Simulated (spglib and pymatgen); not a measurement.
## NiH2O2: a form to analyse

The cell below is in an arbitrary setting: basis, origin, orientation and order of atoms are not standard.

```yaml
crystal:
  lattice:
    - [2.73815, -1.58242, 0.00000]
    - [5.47630, 0.00000, 0.00000]
    - [2.20096, 1.58242, 4.70156]
  atoms:
    - { symbol: H, position: [0.06176, 0.94375, 0.38306] }
    - { symbol: H, position: [0.90310, 0.49175, 0.22440] }
    - { symbol: Ni, position: [0.55657, 0.18068, 0.80373] }
    - { symbol: O, position: [0.33949, 0.70783, 0.58715] }
    - { symbol: O, position: [0.77265, 0.65403, 0.02031] }
```

Question: Determine the space group and list the independent atoms.

Answer: Monoclinic, point group 2, Pearson symbol mS10; the primitive cell holds 5 atoms. Sites, in one of the equivalent choices of origin:

Space group C2 (No. 5); a = 5.476 Å, b = 3.165 Å, c = 4.732 Å, α = γ = 90.00°, β = 96.52°

| atom | site | symmetry | x | y | z |
|---|---|---|---|---|---|
| Ni | 2a | 2 | 0.0000 | 0.0485 | 0.0000 |
| H | 4c | 1 | 0.3053 | 0.0855 | 0.5793 |
| O | 4c | 1 | 0.1897 | 0.5487 | 0.2166 |

Coordinates from mp-625074 of the Materials Project (computed, not measured). Worked out with spglib and pymatgen to 0.01 Å.
